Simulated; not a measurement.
Gas-phase reaction in SMILES: c1c([c-]c[se]1)I -> Ic1c[c-][se]c1

Wanted: isomerisation energy (electronic), in kcal/mol. Set-up: STO-3G and 3-21G all-electron and non-relativistic; spin-orbit terms left out; no dispersion term unless named; def2 sets with scalar-relativistic core potentials past Kr. First-principles rows: single points at B3LYP-D3(BJ) geometries. Sets without +, aug- or the D of def2-TZVPD hold no diffuse functions, which anions need. The Hartree-Fock reference of Ic1[c-]c[se]c1, Ic1c[c-][se]c1 is unstable towards a lower, spin-broken solution.

```json
[
 {"species": "Ic1[c-]c[se]c1", "coefficient": "-1", "E at HF/3-21G, Eh": "-9428.02296", "E at wB97M-V/def2-TZVPD, Eh": "-2852.70227"},
 {"species": "Ic1c[c-][se]c1", "coefficient": "+1", "E at HF/3-21G, Eh": "-9428.03713", "E at wB97M-V/def2-TZVPD, Eh": "-2852.71412"}
]
```

 1 Eh = 627.5095 kcal/mol.

**Question.** Work the quantity out at each level.

**Answer.** 
- HF/3-21G: the sum of coefficient times E is -0.01417 Eh, or -8.89 kcal/mol. Result: -8.9 kcal/mol.
- wB97M-V/def2-TZVPD: the sum of coefficient times E is -0.01185 Eh, or -7.44 kcal/mol. Result: -7.4 kcal/mol.
